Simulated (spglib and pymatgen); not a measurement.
A powder of CeAgPb is hexagonal.

Simulated powder pattern, Cu Kα, λ = 1.54184 Å (kinematic, ideal powder, no thermal factors, no anomalous dispersion; the 18 strongest lines at most, above 1 %, up to 2θ = 90°):

| 2θ (°) | I/Imax (%) |
|---|---|
| 22.85 | 9.1 |
| 23.94 | 29 |
| 31.23 | 100 |
| 36.80 | 89 |
| 40.80 | 28 |
| 43.76 | 10 |
| 49.02 | 28 |
| 56.11 | 11 |
| 60.87 | 18 |
| 62.84 | 27 |
| 63.70 | 13 |
| 66.29 | 16 |
| 69.00 | 12 |
| 75.89 | 7.7 |
| 78.30 | 10.0 |
| 84.95 | 7.4 |
| 86.69 | 12 |
| 87.46 | 11 |

Question: Assign Miller indices and find the cell.

Answer: Centring P, a = b = 4.884 Å, c = 7.783 Å, α = β = 90.00°, γ = 120.00°. Lines: 22.85° (0002), 23.94° (1 0 -1 1), 31.23° (1 0 -1 2), 36.80° (1 1 -2 0), 40.80° (1 0 -1 3), 43.76° (1 1 -2 2), 49.02° (2 0 -2 2), 56.11° (2 0 -2 3), 60.87° (1 1 -2 4), 62.84° (2 1 -3 2), 63.70° (1 0 -1 5), 66.29° (3 0 -3 0), 69.00° (2 1 -3 3), 75.89° (2 0 -2 5), 78.30° (2 2 -4 0), 84.95° (3 0 -3 4), 86.69° (3 1 -4 2), 87.46° (2 1 -3 5). The structure behind the pattern has space group P6₃mc (No. 186); the lines alone need not fix it.

The structure is the DFT-relaxed one (GGA, GGA+U or r2SCAN) of Materials Project entry mp-13407. Worked out with spglib and pymatgen to 0.01 Å.
